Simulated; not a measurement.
# 3-layer 1T-GeClBr (AA) in a perpendicular field, part 2 of 3

Aim: how the 3-layer 1T-GeClBr (AA) screens a field along its normal, and what the field does to its bands. A positive field points along +c.

Plane-wave DFT, PBE-D3(BJ), built-in PAW.

So far. Step 2 (Relaxing the slab): The lattice constant a goes from 3.164 to 3.947 Å.

## Step 3: Single point, field 0, start network

A sawtooth potential applies the field, turning back in the middle of the vacuum. With the dipole correction the typed value is the field outside the slab. The induced dipole is small, so the SCF threshold is tight.

The cell differs from the one that the last finished run ended in (c 59.753 → 33.424 Å).

Contents of input.yaml:

```yaml
crystal:
  lattice:
    - [3.9466736713, 0.0, 0.0]
    - [-1.9733368357, 3.4179196598, 0.0]
    - [0.0, 0.0, 33.4243882661]
  atoms:
    - { symbol: Br, position: [0.6666666667, 0.3333333333, 0.2692644643] }
    - { symbol: Ge, position: [0.0, 0.0, 0.3189303944] }
    - { symbol: Cl, position: [0.3333333333, 0.6666666667, 0.3619894433] }
    - { symbol: Br, position: [0.6666666667, 0.3333333333, 0.453684748] }
    - { symbol: Ge, position: [0.0, 0.0, 0.5032103365] }
    - { symbol: Cl, position: [0.3333333333, 0.6666666667, 0.5462266951] }
    - { symbol: Br, position: [0.6666666667, 0.3333333333, 0.6379102653] }
    - { symbol: Ge, position: [0.0, 0.0, 0.6875008305] }
    - { symbol: Cl, position: [0.3333333333, 0.6666666667, 0.7307355357] }
kpoints:
  mp_grid: { grid: [18, 18, 1] }
  band_path:
    path: [[0, 0, 0], [0.5, 0, 0], [0.33333333, 0.33333333, 0], [0, 0, 0]]
    npoints: 16
hamiltonian:
  xc: pbe
  dispersion: d3bj
scf:
  occupations: { method: fermi_dirac, width: 0.05 }
  convergence: { dr2_threshold: 1.0e-10 }
efield:
  axis: 3
  dipole_correction: true
  ramp_position: 0.97
  ramp_width: 0.06
  amplitude: 0
output:
  dos: { projected: true, e_range: [-6, 5] }
  bader: true
  write_potential: true
  write_density: true
  volumetric_format: npy
  elf: true
```

Run with:

```bash
$ dft run input.yaml --threads 4 --pin off --max-ram 6144MiB --backend cpu --events-out ev --progress --plain --runs-dir out
```

Numbers of over 12 decimals in the logs are rounded to 6 here.

What it wrote:

```text
[...]
Crystal: 9 atoms, lattice volume = 450.875 Å³
Basis set: ecut = 420 eV, 8943 PW (Γ)
Bands: 51, of which v1, the nominal top of the filled ones, is band 42 counted from 1 (41 counted from 0)
Symmetry: 6 space group operations
[...]
k-points: 37 of 324 (time reversal used)
[...]
SCF iter   1: F=—  HF=-24480.772579 eV  |F-HF|=—  |Δ(HF+E_count)|=         —  Δρ=1.09e-3  dr2=2.10e-2  ethr=1.77e-3  p=-0.014 e·Å  D=-5.73e-3 V/Å  ΔV_dip=0.19 eV  dr2_dipole=7.85e-3  V_vac-E_F(+/−)=5.63/5.44 eV  ⟨swp⟩=11.8  Hψ=8347  notcnv=0
efield: sawtooth ramp at fractional position 0.9700 (set: `efield.ramp_position`, or a place that a band, a saddle search or an elastic batch's reference lends), width 0.0600; the density the first Hamiltonian is built on has a dipole p = -0.014 e·Å; the dipole correction subtracts the counter field D = -5.73e-3 V/Å, which shifts the + side's vacuum level by +0.19 eV against the − side's; the planar-averaged density in the ramp window peaks in size at 6.3e-6 e/Å³
[...]
SCF iter   2: F=—  HF=-24480.770528 eV  |F-HF|=—  |Δ(HF+E_count)|=   2.05e-3  Δρ=7.26e-4  dr2=6.85e-3  ethr=2.50e-5  p=-0.052 e·Å  D=-2.09e-2 V/Å  ΔV_dip=0.70 eV  dr2_dipole=2.66e-4  V_vac-E_F(+/−)=5.80/5.10 eV  ⟨swp⟩=2.0  Hψ=3423  notcnv=0  defer=66
[...]
SCF iter  12: F=-24480.769618 eV  HF=-24480.769618 eV  |F-HF|=6.55e-11  |Δ(HF+E_count)|=  4.00e-11  Δρ=6.53e-8  dr2=2.20e-11  ethr=1.00e-12  p=-0.064 e·Å  D=-2.57e-2 V/Å  ΔV_dip=0.86 eV  dr2_dipole=4.56e-13  V_vac-E_F(+/−)=5.81/4.95 eV  ⟨swp⟩=7.6  Hψ=5201  notcnv=0
SCF 1 converged in 12 iterations: F = -24480.769618 eV  dr2 = 2.20e-11
[...]
NSCF: frozen V_eff on 49 k-points
efield: sawtooth ramp at fractional position 0.9700 (kept from the solve that this one continues, or follows in the run), width 0.0600; the density the first Hamiltonian is built on has a dipole p = -0.064 e·Å; the dipole correction subtracts the counter field D = -2.57e-2 V/Å, which shifts the + side's vacuum level by +0.86 eV against the − side's; the planar-averaged density in the ramp window peaks in size at 5.0e-6 e/Å³
[...]
SCF converged after 12 iterations
Free energy (F): -24480.769618 eV
[...]
Internal energy: -24480.769618 eV  (E = F + TS)
E sigma→0 (E₀):  -24480.769618 eV
Fermi energy:    0.133709 eV
Dipole field:    D = -0.025701 V/Å  (p = -0.064038 e·Å, saw-weighted, corrected)
Work function:   Φ+ = 5.8103 eV   Φ− = 4.9513 eV
Levels:          The Fermi level and band energies are counted from a zero that moves with the ramp; work functions are not
[...]
--- Band table (eV; the first three rows and the last of 37) ---
  k-point 0: bands = [... 38 lower, -2.0741, -2.0741, -1.6510, -1.2472, 1.0420, 1.3515, 1.6443, 2.3248, ... 5 higher]
  k-point 1: bands = [... 38 lower, -2.0817, -1.9538, -1.5522, -1.1969, 1.1577, 1.4602, 1.7526, 2.2968, ... 5 higher]
  k-point 2: bands = [... 38 lower, -2.1052, -1.7281, -1.3947, -1.0961, 1.4237, 1.7156, 2.0080, 2.2560, ... 5 higher]
  k-point 36: bands = [... 38 lower, -2.5073, -1.6146, -1.2947, -0.9723, 2.7014, 2.8989, 3.0866, 3.2597, ... 5 higher]
--- Bader charges: 9 sites ---
  site symbol  charge [e]  shift [e]
     0     Br     -0.4790     0.0001
     1     Ge      1.0487     0.0002
     2     Cl     -0.5733     0.0001
     3     Br     -0.4742     0.0001
     4     Ge      1.0475     0.0002
     5     Cl     -0.5733     0.0001
     6     Br     -0.4744     0.0001
     7     Ge      1.0487     0.0002
     8     Cl     -0.5707     0.0001
  estimated error of the sums over rays = 2.6e-4 e
```

Run time: 62 s. Hardware: 4 threads of Arm Neoverse V1, shared host; peak memory 1.4 GiB.

The column dr2 measures how far the density is from self-consistency, as an energy; F and HF (Harris–Foulkes) agree once it is small.

This step gave:

- gap on the k-mesh: 2.012 eV
- dipole along the normal: -0.06404 e·Å
- gap along the path: 2.006 eV
- smallest direct gap along the path: 2.289 eV
- step between the vacuum levels: 0.8590 eV
- ionisation energy, upper face: 6.908 eV
- electron affinity, upper face: 4.902 eV
- ionisation energy, lower face: 6.049 eV
- gap, the smaller of path and mesh: 2.006 eV

Running mean over a fixed 2.5 Å (it still follows the layers) of the planar mean; the ramp of the sawtooth is left out. Electron's electrostatic potential energy less the Fermi level against z:

```csv
z (Å),electron's electrostatic potential energy less the Fermi level (eV)
4,4.95
5,4.95
6,4.93
7,4.45
8,0.212
9,-3.27
10,-5.40
11,-4.45
12,-2.40
13,1.04
14,0.829
15,-2.48
16,-5.25
17,-4.11
18,-2.77
19,0.862
20,1.62
21,-1.73
22,-4.87
23,-3.80
24,-3.06
25,0.795
26,4.53
27,5.76
28,5.81
29,5.81
30,5.81
```

The density of states has structure finer than the step of the table below, so its rows give means over 0.25 eV, whole bins alone (the curve runs from -6 to 2.46 eV). Peaks (eV: height): -3.300: 30.6, -3.130: 18.0, -2.970: 18.2, -2.770: 15.7, -2.530: 15.3, -1.750: 17.1, -1.450: 15.6.

Table of density of states by energy, zero at the Fermi level of the run, which the smearing sets inside the gap; means over each step:

```csv
energy (eV),density of states (states/eV a cell)
-5.75,0.317
-5.50,2.64
-5.25,5.28
-5.00,5.73
-4.75,7.46
-4.50,8.19
-4.25,10.1
-4.00,10.1
-3.75,9.45
-3.50,10.0
-3.25,12.5
-3.00,13.2
-2.75,12.4
-2.50,9.50
-2.25,2.14
-2.00,2.53
-1.75,7.34
-1.50,7.30
-1.25,5.38
-1.00,0.719
-0.75,0
-0.50,0
-0.25,0
0.00,0
0.25,0
0.50,0
0.75,0
1.00,0.156
1.25,0.415
1.50,1.09
1.75,2.90
2.00,4.44
2.25,6.69
```

Projected DOS per atom over height of the atomic layer and energy from the Fermi level. Layers: Br Ge Cl Br Ge Cl Br Ge Cl from below.

Values in states/eV, 22 rows by 9 columns, each cell a mean:
```
0.40 2.32 0.32 0.35 1.81 0.27 0.17 1.02 0.13
0.30 1.49 0.22 0.12 0.76 0.09 0.05 0.33 0.03
0.09 0.57 0.06 0.04 0.26 0.02 0.01 0.07 0.01
0.03 0.18 0.01 0.00 0.03 0.00 0.00 0.00 0.00
0.00 0.00 0.00 0.00 0.00 0.00 0.00 0.00 0.00
0.00 0.00 0.00 0.00 0.00 0.00 0.00 0.00 0.00
0.00 0.00 0.00 0.00 0.00 0.00 0.00 0.00 0.00
0.00 0.00 0.00 0.00 0.00 0.00 0.00 0.00 0.00
0.00 0.00 0.00 0.00 0.00 0.00 0.00 0.00 0.00
0.00 0.00 0.00 0.18 0.12 0.18 1.60 0.98 1.28
0.92 0.57 0.79 1.65 1.02 1.32 0.51 0.32 0.44
1.05 0.66 0.85 0.26 0.17 0.23 0.06 0.01 0.03
0.12 0.07 0.10 0.43 0.03 0.20 2.57 0.10 0.84
1.13 0.06 0.41 3.32 0.15 1.45 3.55 0.13 2.42
3.70 0.15 1.91 2.72 0.16 1.77 0.84 0.22 1.73
2.32 0.16 1.67 0.85 0.26 1.65 0.99 0.55 2.00
0.63 0.31 1.44 0.98 0.60 2.09 1.03 0.75 1.91
1.14 0.75 2.35 0.96 0.70 1.81 0.69 0.55 1.11
0.71 0.61 1.47 0.66 0.55 1.12 0.79 0.69 1.04
0.61 0.55 1.07 0.74 0.68 1.07 0.42 0.36 0.43
0.71 0.72 1.08 0.31 0.27 0.33 0.03 0.02 0.01
0.06 0.07 0.08 0.01 0.01 0.01 0.00 0.00 0.00
```
Columns: height of the atomic layer (Å) from 9 to 24.4 (not evenly spaced); rows upwards: energy from the Fermi level (eV) from -5.96 to 2.41.

Electronic bands along the path, in eV, zero at the Fermi level of the run, which the smearing sets inside the gap:

```csv
point,band 39,band 40,band 41,band 42,band 43,band 44,band 45,band 46
Γ,-2.21,-2.21,-1.78,-1.38,0.91,1.22,1.51,2.19
halfway,-2.35,-1.80,-1.49,-1.17,1.62,1.96,2.29,2.66
M,-2.51,-2.25,-1.94,-1.67,1.84,2.15,2.45,2.92
halfway,-2.65,-1.88,-1.59,-1.32,2.36,2.59,2.82,2.89
K,-2.64,-1.75,-1.43,-1.11,2.57,2.77,2.95,3.13
halfway,-2.49,-1.67,-1.40,-1.11,2.10,2.33,2.39,2.66
Γ,-2.21,-2.21,-1.78,-1.38,0.91,1.22,1.51,2.19
```

Electrostatic potential energy in the ca plane at fractional y = 0.000, with atoms of Ge within 0.2 Å of it. With pseudopotentials it is smooth inside the atoms' cores, unlike the true potential.

Ten even steps from '0' (-35 eV) to '9' (5 eV), each cell a mean:
```
99999999999999999740002689999999987300037899
99999999999999999863125899999999998621268999
99999999999999999987778899999999998877789999
99999999999999988899889999999999889998999999
99999999999999988899999989999999888999999899
99999999999999988899999989999999888999999999
99999999999999999988888999999999999888889999
99999999999999999875457899999999998754578999
99999999999999999851003789999999997400047999
99999999999999999730001689999999987200027899
```
Columns run along c (16.0 Å, from fractional 0.10 to 0.58 of the cell; values clipped at the 3rd and 97th percentile), rows up along a (3.9 Å). Atoms in or near the plane, at fractional coordinates: Ge at (0.32, 0.00), Ge at (0.50, 0.00).

Valence density in the ca plane at fractional y = 0.000, with atoms of Ge within 0.2 Å of it. It is the smooth field of the valence electrons, not physical close to the nuclei.

Ten steps, logarithmic in the rise over the least value, from '0' (0 e/Å³) to '9' (35 e/Å³), each cell a mean:
```
00000000000000000000002587310000000000025873
00000000000000000000001233100000000000012331
00000000000000000000000111000000000000001110
00000000000000000001110000001000000011100000
00000000000000000001110000011100000011100000
00000000000000000001110000011100000011100000
00000000000000000000000000000000000000000000
00000000000000000000001111100000000000011111
00000000000000000000001355210000000000013552
00000000000000000000002699410000000000026994
```
Columns run along c (16.0 Å, from fractional 0.05 to 0.53 of the cell), rows up along a (3.9 Å). Atoms in or near the plane, at fractional coordinates: Ge at (0.32, 0.00), Ge at (0.50, 0.00).

ELF in the ca plane at fractional y = 0.000, with atoms of Ge within 0.2 Å of it. It is the smooth field of the valence electrons, not physical close to the nuclei.

Ten even steps from '0' (0.00) to '9' (0.80), each cell a mean:
```
00000000000000000000135201452000000001353014
00000000000000000011124544531100000111245445
00000000000000001356543444323431002465434443
00000000000000014689874211257862004899742112
00000000000000025799996201479973005999962014
00000000000000024799985201378873005899852113
00000000000000013578753232235651003687532322
00000000000000000133323455432210001233234554
00000000000000000000135423542000000001354235
00000000000000000000135201353000000001352103
```
Columns run along c (16.0 Å, from fractional 0.05 to 0.53 of the cell), rows up along a (3.9 Å). Atoms in or near the plane, at fractional coordinates: Ge at (0.32, 0.00), Ge at (0.50, 0.00).

The gap is 2.01 eV, with the valence edge 6.91 eV and the conduction edge 4.90 eV under the upper vacuum level.

## Step 4: Single point, field 0.1 V/Å

Edit input.yaml of step 3 so:

```diff
@@ -29,8 +29,6 @@
   dipole_correction: true
-  ramp_position: 0.97
-  ramp_width: 0.06
-  amplitude: 0
+  ramp_position: 0.9617
+  ramp_width: 0.0712
+  amplitude: 0.1
 output:
-  dos: { projected: true, e_range: [-6, 5] }
-  bader: true
   write_potential: true
@@ -38,2 +36 @@
   volumetric_format: npy
-  elf: true
```

What it wrote:

```text
[...]
Crystal: 9 atoms, lattice volume = 450.875 Å³
Basis set: ecut = 420 eV, 8943 PW (Γ)
Bands: 51, of which v1, the nominal top of the filled ones, is band 42 counted from 1 (41 counted from 0)
Symmetry: 6 space group operations
[...]
k-points: 37 of 324 (time reversal used)
[...]
k-point 0: bands = [... 38 lower, -1.9247, -1.9247, -1.6544, -1.1335, 0.8860, 1.3534, 1.8027, 2.1673, ... 5 higher]
  k-point 1: bands = [... 38 lower, -2.0086, -1.9318, -1.5467, -1.0720, 1.0011, 1.4617, 1.9114, 2.1379, ... 5 higher]
  k-point 2: bands = [... 38 lower, -1.9541, -1.8690, -1.3907, -0.9500, 1.2674, 1.7158, 2.0974, 2.1697, ... 5 higher]
  k-point 36: bands = [... 38 lower, -2.3749, -1.7611, -1.2936, -0.8221, 2.5640, 2.7643, 3.0914, 3.2365, ... 5 higher]
[key lines of the parts left out:]
SCF converged after 14 iterations
Free energy (F): -24480.768309 eV
Fermi energy:    0.134649 eV
Dipole field:    D = 0.015193 V/Å  (p = 0.037856 e·Å, saw-weighted, corrected)
```

Wall time 51 s (4 threads); peak memory 1.3 GiB; 3.4 min of CPU time.

The dipole is 0.0379 e·Å, 0.102 e·Å from its value without field, and the gap 1.688 eV.

## Step 5: Atoms held, field -0.1 V/Å

Edit input.yaml of step 4 so:

```diff
@@ -31,3 +31,3 @@
   ramp_width: 0.0712
-  amplitude: 0.1
+  amplitude: -0.1
 output:
```

What it wrote:

```text
[...]
Crystal: 9 atoms, lattice volume = 450.875 Å³
Basis set: ecut = 420 eV, 8943 PW (Γ)
Bands: 51, of which v1, the nominal top of the filled ones, is band 42 counted from 1 (41 counted from 0)
Symmetry: 6 space group operations
[...]
k-points: 37 of 324 (time reversal used)
[...]
k-point 0: bands = [... 38 lower, -2.2195, -2.0600, -1.6433, -1.3252, 1.1940, 1.3523, 1.4997, 2.4834, ... 5 higher]
  k-point 1: bands = [... 38 lower, -2.2275, -1.8616, -1.5513, -1.2864, 1.3112, 1.4616, 1.6061, 2.4596, ... 5 higher]
  k-point 2: bands = [... 38 lower, -2.2514, -1.5967, -1.3950, -1.2168, 1.5772, 1.7181, 1.8600, 2.4095, ... 5 higher]
  k-point 36: bands = [... 38 lower, -2.6064, -1.4862, -1.2907, -1.0970, 2.8150, 3.0051, 3.0817, 3.2560, ... 5 higher]
[key lines of the parts left out:]
SCF converged after 14 iterations
Free energy (F): -24480.781114 eV
Fermi energy:    0.137698 eV
Dipole field:    D = -0.066571 V/Å  (p = -0.165875 e·Å, saw-weighted, corrected)
```

Wall time 51 s (4 threads); peak memory 1.3 GiB.

The dipole is -0.166 e·Å, -0.102 e·Å from its value without field, and the gap 2.291 eV.

## Step 6: Atoms held, field 0.5 V/Å

Edit input.yaml of step 5 so:

```diff
@@ -29,5 +29,5 @@
   dipole_correction: true
-  ramp_position: 0.9617
-  ramp_width: 0.0712
-  amplitude: -0.1
+  ramp_position: 0.9128
+  ramp_width: 0.1689
+  amplitude: 0.5
 output:
```

What it wrote:

```text
[...]
Crystal: 9 atoms, lattice volume = 450.875 Å³
Basis set: ecut = 420 eV, 8943 PW (Γ)
Bands: 51, of which v1, the nominal top of the filled ones, is band 42 counted from 1 (41 counted from 0)
Symmetry: 6 space group operations
[...]
k-points: 37 of 324 (time reversal used)
[...]
k-point 0: bands = [... 38 lower, -1.5692, -1.3613, -1.3613, -0.6042, 0.2571, 1.3471, 1.5412, 1.5412, ... 5 higher]
  k-point 1: bands = [... 38 lower, -1.5927, -1.3981, -1.3658, -0.5173, 0.3714, 1.4332, 1.5280, 1.5754, ... 5 higher]
  k-point 2: bands = [... 38 lower, -1.7772, -1.3821, -1.3479, -0.3590, 0.6388, 1.4422, 1.6697, 1.7300, ... 5 higher]
  k-point 36: bands = [... 38 lower, -1.8567, -1.8167, -1.3006, -0.2186, 1.9556, 2.1593, 2.6091, 3.0834, ... 5 higher]
[key lines of the parts left out:]
SCF converged after 14 iterations
Free energy (F): -24480.865235 eV
Fermi energy:    0.126710 eV
Dipole field:    D = 0.180227 V/Å  (p = 0.449070 e·Å, saw-weighted, corrected)
```

Elapsed: 54 s, on 4 threads; peak memory 1.3 GiB; 3.5 min of CPU time.

The dipole is 0.449 e·Å, 0.513 e·Å from its value without field, and the gap 0.445 eV.

(Part 2 of 3 ends here.)

[Logs are printed without paths, hosts, clocks, repeated set-up lines and the standing remarks that a program may print on its own settings, such as how far it seeks lower states.]

[Hosts, paths, dates, database ids (printed as entryN), source tags and the programs' standing remarks are cut or masked in the printed files.]

[Maps of the electrostatic potential energy from the program leave out the sawtooth potential of an applied field or a dipole correction, so their vacuum need not be flat; planar profiles and work functions include it.]

[The density of states shown here was stored with 400 of the rows of the run's finer table, so its peaks can read low, often by over a quarter, or be missed, and its means over a window can be off by a tenth or more.]
